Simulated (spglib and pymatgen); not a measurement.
# Hf(CoSi)$_{2}$: one structure

This cell was written in a non-standard basis with a shifted origin.

```yaml
crystal:
  lattice:
    - [1.84870, 1.84870, 4.77029]
    - [1.84870, 1.84870, -4.77029]
    - [-1.84870, 1.84870, 4.77029]
  atoms:
    - { symbol: Co, position: [0.31362, 0.18932, 0.21890] }
    - { symbol: Co, position: [0.81362, 0.68932, 0.21890] }
    - { symbol: Hf, position: [0.56362, 0.43932, 0.71890] }
    - { symbol: Si, position: [0.94201, 0.06093, 0.71890] }
    - { symbol: Si, position: [0.18523, 0.81771, 0.71890] }
```

Reduce this cell to its standard setting and name the space group.

Tetragonal, point group 4/mmm, Pearson symbol tI10; the primitive cell holds 5 atoms. Sites, in one of the equivalent choices of origin:

Space group I4/mmm (No. 139); a = b = 3.697 Å, c = 9.541 Å, α = β = γ = 90.00°

```tsv
atom	site	symmetry	x	y	z
Hf	2a	4/mmm	0.0000	0.0000	0.0000
Co	4d	-4m2	0.0000	0.5000	0.2500
Si	4e	4mm	0.0000	0.0000	0.3784
```

Coordinates from mp-571367 of the Materials Project (computed, not measured). Worked out with spglib and pymatgen to 0.01 Å.
